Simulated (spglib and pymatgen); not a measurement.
```cif
data_Co4Ga12
_chemical_formula_sum 'Ga12 Co4'
_space_group_name_H-M_alt 'P42/mnm'
_space_group_IT_number 136
_space_group_name_Hall '-P 4n 2n'
_cell_length_a 6.18073
_cell_length_b 6.18073
_cell_length_c 6.39402
_cell_angle_alpha 90.000
_cell_angle_beta 90.000
_cell_angle_gamma 90.000
loop_
_atom_site_label
_atom_site_type_symbol
_atom_site_symmetry_multiplicity
_atom_site_Wyckoff_symbol
_atom_site_fract_x
_atom_site_fract_y
_atom_site_fract_z
_atom_site_occupancy
Ga1 Ga 4 c 0.00000 0.50000 0.00000 1
Ga2 Ga 8 j 0.15174 0.15174 0.24299 1
Co1 Co 4 g 0.34409 0.34409 0.50000 1
```

**Question.** Describe the stacking of atomic layers parallel to (101) and the surface mesh of an ideal cut.

**Answer.** Surface mesh 6.181 Å × 8.893 Å, angle 90.0°, area 54.97 Å². The stacking repeats (up to a lateral shift) every 4.444 Å. Layers (atoms within 0.1 Å grouped), per mesh:

```csv
layer,height (Å),atoms,gap to next (Å)
1,0.00,Co2,0.29
2,0.29,Ga2,0.41
3,0.69,Ga2,0.41
4,1.10,Ga2,0.29
5,1.39,Co2,1.06
6,2.45,Ga2,0.47
7,2.91,Ga2,0.47
8,3.38,Ga2,1.06
```

Coordinates from mp-20559 of the Materials Project (computed, not measured). Worked out with spglib and pymatgen to 0.01 Å.
